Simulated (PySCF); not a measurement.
C₃H₃NO, SMILES N#CCC=O, CAM-B3LYP/def2-SVP optimised geometry.

```
8

N      2.19    -0.81     0.00
C      1.04    -0.84     0.00
C     -0.42    -0.84     0.00
C     -1.03     0.56     0.00
O     -2.19     0.73     0.24
H     -0.81    -1.40     0.87
H     -0.79    -1.37    -0.90
H     -0.34     1.40    -0.25
```

Density from CAM-B3LYP/def2-TZVP (PySCF) at that geometry.

Minimum of the electron density along straight lines between bonded atoms, close to the bond critical point (lines longer than 1.1 times the sum of covalent radii, or with two minima, are not listed):

```csv
bond,length / Å,ρ at the minimum / e bohr⁻³,∇²ρ there / e bohr⁻⁵,position (fraction from the first atom)
N1–C2,1.152,0.497,…,0.65
C2–C3,1.458,0.270,…,0.54
C3–C4,1.527,0.253,-0.66,0.50
C4–O5,1.195,…,0.00,0.34
C3–H6,1.100,0.275,-0.95,0.65
C3–H7,1.103,0.271,-0.93,0.65
C4–H8,1.117,0.276,-0.98,0.66
```

Task: Complete the blanks.

Result: 
- N1–C2, ∇²ρ there / e bohr⁻⁵: -0.18
- C2–C3, ∇²ρ there / e bohr⁻⁵: -0.75
- C4–O5, ρ at the minimum / e bohr⁻³: 0.437
